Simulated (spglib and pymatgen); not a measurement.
Total pair distribution g(r) of the ideal crystal, all pairs weighted alike, broadened by a Gaussian of σ = 0.08 Å:

```tsv
r (Å)	g(r)
3.0	0.00
3.1	0.01
3.2	0.28
3.3	1.89
3.4	2.66
3.5	0.79
3.6	0.05
3.7	0.07
3.8	1.45
3.9	6.89
4.0	7.51
4.1	3.30
4.2	1.05
4.3	0.11
4.4	0.00
4.5	0.00
4.6	0.00
4.7	0.00
4.8	0.00
4.9	0.00
5.0	0.00
5.1	0.06
5.2	0.77
5.3	2.22
5.4	1.34
5.5	0.17
5.6	0.03
5.7	0.55
5.8	2.41
5.9	2.23
6.0	0.43
```

Which structure gives this pair distribution?
A. Cs2S, P6₃/mmc (No. 194), a = b = 5.8472 Å, c = 8.2235 Å, α = β = 90.00°, γ = 120.00°
B. ZnS, P3m1 (No. 156), a = b = 3.8085 Å, c = 31.1364 Å, α = β = 90.00°, γ = 120.00°
C. MoS2, P-6m2 (No. 187), a = b = 3.1841 Å, c = 17.3346 Å, α = β = 90.00°, γ = 120.00°
D. Cs3As, P6₃cm (No. 185), a = b = 10.8583 Å, c = 11.2922 Å, α = β = 90.00°, γ = 120.00°

A, Cs2S, P6₃/mmc (No. 194), a = b = 5.8472 Å, c = 8.2235 Å, α = β = 90.00°, γ = 120.00°

Other candidates: ZnS, DFT-relaxed, Materials Project mp-557308; MoS2, DFT-relaxed, Materials Project mp-1023924; Cs3As, DFT-relaxed, Materials Project mp-542220.

Structure: Materials Project mp-1077814, relaxed with DFT. Worked out with spglib and pymatgen to 0.01 Å.
